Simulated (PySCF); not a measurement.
Gas-phase reaction: SiH + SiCl → SiHCl + Si

Computed with PySCF (xtb for GFN2) and rigid-rotor harmonic-oscillator thermochemistry at 1 bar. † marks an energy on the PBE0/def2-TZVP geometry and frequencies; other levels use their own. CCSD(T) freezes the core. Open shells (unrestricted): SiH (multiplicity 2, electronic degeneracy 4), SiCl (multiplicity 2, electronic degeneracy 4), Si (multiplicity 3, electronic degeneracy 9); the rest are closed-shell singlets. GFN2 has no spin-polarisation term. Spin-orbit splitting is ignored; it lowers the true energy and changes the entropy of SiH, SiCl, Si. SiHCl: computed as isolated molecules; such fragments, hydroxides, amides, oligomers or adducts are transient or little studied in the gas. CCSD(T) isn't extrapolated to the basis-set limit; its ΔH°(298 K) is -16.1 kJ in def2-SVP and -11.8 kJ in def2-TZVPP. The harmonic model lacks anharmonicity and excited electronic states, which grow with temperature; levels with a mode under 35 cm⁻¹ are left out.

```csv
level,"ΔE electronic, kJ","ΔH°(298 K), kJ","ΔS°(298 K), J/K","ΔG°(2000 K), kJ"
BLYP/def2-TZVP†,2,6,-17,36
CCSD(T)/def2-SVP†,-20,-16,-17,15
GFN2-xTB,-1,4,-18,38
r2SCAN/def2-TZVP†,-4,0,-17,30
ωB97X-V/def2-TZVP†,-6,-2,-17,29
```
ΔH° is lowest at CCSD(T)/def2-SVP† and highest at BLYP/def2-TZVP†. No reference value is set beside these.
